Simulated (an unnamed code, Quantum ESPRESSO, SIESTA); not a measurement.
**Sr₂Mg (P1, 6 atoms in the cell) computed with different codes at matched settings**

Self-consistent single point.

```
Sr2Mg
1.0
    4.25729     0.00000     0.00000
   -2.12865     3.68692     0.00000
    0.00000     0.00000    17.37583
Sr Mg
4 2
Direct
  0.00133   0.98418   0.99828
  0.33866   0.67829   0.79754
  0.32740   0.65827   0.20470
  0.32636   0.66825   0.50204
  0.00605   0.01515   0.64953
  0.00019   0.99586   0.34791
```

Shared settings, as the unnamed code writes them: kpoints.mp_grid.grid = 7 7 2; scf.occupations.method = gaussian; scf.occupations.width = 0.0147 Ry. Potentials and cutoffs stand in the table.

```
code                                                                                                                                 model  pressure (GPa)  largest force (eV/Å)       cutoff
----------------  ------------------------------------------------------------------------------------------------------------------------  --------------  --------------------  -----------
SIESTA            LDA PW92, numerical atomic orbitals DZP, PseudoDojo LDA standard norm-conserving potentials (rewritten from UPF to PSML)            1.79                 0.402  grid 300 Ry
unnamed                                                                                                LDA (PW92), PAW files made with PBE           -1.31                 0.185      default
Quantum ESPRESSO                                                                       LDA (PZ), GBRV 1.5 ultrasoft (LDA) pseudopotentials           -1.34                 0.184        40 Ry
```

Size of the force on each atom (eV/Å): Sizes of forces hide their directions.

| code | Sr1 | Sr2 | Sr3 | Sr4 | Mg5 | Mg6 |
|---|---|---|---|---|---|---|
| SIESTA | 0.140 | 0.103 | 0.402 | 0.198 | 0.055 | 0.348 |
| unnamed code | 0.059 | 0.029 | 0.175 | 0.111 | 0.041 | 0.185 |
| Quantum ESPRESSO | 0.058 | 0.030 | 0.176 | 0.111 | 0.042 | 0.184 |

The spread over the programs that give each value: pressure within 3.13 GPa; largest force within 0.218 eV/Å.

SIESTA uses small atom-centred bases, whose incompleteness enters pressures, forces and empty levels differently from a plane-wave cutoff. The unnamed code's pressure is given at a fixed set of plane waves, as the other plane-wave codes print theirs. The same LDA comes in different parametrisations, which differ slightly. In the pressure, SIESTA (by 3.11) lies more than 1 GPa from the median of the plane-wave programs. In the force vectors, SIESTA (by 0.228) lies more than 0.08 eV/Å from the median of the plane-wave programs.

On the base mesh (5 5 1) the same programs gave: the unnamed code pressure -1.27 GPa; Quantum ESPRESSO pressure -1.30 GPa; SIESTA pressure 1.69 GPa.

The starting cell comes from a database of computed structures (which also holds hypothetical and non-ambient phases and stackings), without a prior relaxation at this level. Its atoms were displaced at random from the sites of space group no. 187.

Left out of this page: CP2K (unsound by tests on forces, stress, charge or solver warnings).

Keys are those of the unnamed code.
